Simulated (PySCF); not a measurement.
Al(H)2(iPr) (C3H9Al), SMILES [CH]([AlH2])(C)C.

Geometry: PBE-D3(BJ)/def2-SVP. The structure was generated by enumeration; whether it is a known compound was not checked.

Computed with PBE-D3(BJ)/def2-SVP (PySCF).

Frequencies are harmonic and unscaled.

Computed harmonic wavenumbers and intensities:
| mode | ν (cm⁻¹) | IR (km/mol) | moving atoms (share of kinetic energy) |
|---|---|---|---|
| 1 | 51 | 0.0 | H 95 % |
| 2 | 170 | 4.3 | H 65 %, C 27 %, Al 8 % |
| 3 | 177 | 0.8 | C 48 %, H 43 %, Al 10 % |
| 4 | 229 | 0.0 | H 97 % |
| 5 | 266 | 0.8 | H 70 %, C 20 %, Al 11 % |
| 6 | 331 | 3.0 | C 49 %, H 43 % |
| 7 | 497 | 64.7 | H 76 %, Al 15 %, C 8 % |
| 8 | 511 | 33.7 | H 38 %, C 36 %, Al 26 % |
| 9 | 596 | 149.8 | H 65 %, C 18 %, Al 16 % |
| 10 | 765 | 291.3 | H 92 % |
| 11 | 879 | 9.9 | C 59 %, H 40 % |
| 12 | 884 | 3.1 | H 88 %, C 12 % |
| 13 | 926 | 21.0 | H 87 %, C 12 % |
| 14 | 952 | 0.2 | H 75 %, C 25 % |
| 15 | 1082 | 7.4 | C 69 %, H 31 % |
| 16 | 1137 | 0.2 | C 50 %, H 50 % |
| 17 | 1177 | 1.4 | H 57 %, C 42 % |
| 18 | 1253 | 0.1 | H 72 %, C 28 % |
| 19 | 1335 | 0.4 | H 80 %, C 20 % |
| 20 | 1353 | 2.1 | H 81 %, C 19 % |
| 21 | 1405 | 0.3 | H 97 % |
| 22 | 1422 | 10.0 | H 96 % |
| 23 | 1423 | 7.9 | H 96 % |
| 24 | 1433 | 3.8 | H 97 % |
| 25 | 1845 | 153.4 | H 98 % |
| 26 | 1855 | 254.8 | H 95 % |
| 27 | 2878 | 26.4 | H 93 % |
| 28 | 2938 | 35.8 | H 97 % |
| 29 | 2939 | 58.9 | H 97 % |
| 30 | 3012 | 52.1 | H 91 %, C 9 % |
| 31 | 3013 | 1.3 | H 91 %, C 9 % |
| 32 | 3042 | 12.6 | H 91 %, C 9 % |
| 33 | 3042 | 28.3 | H 91 %, C 9 % |
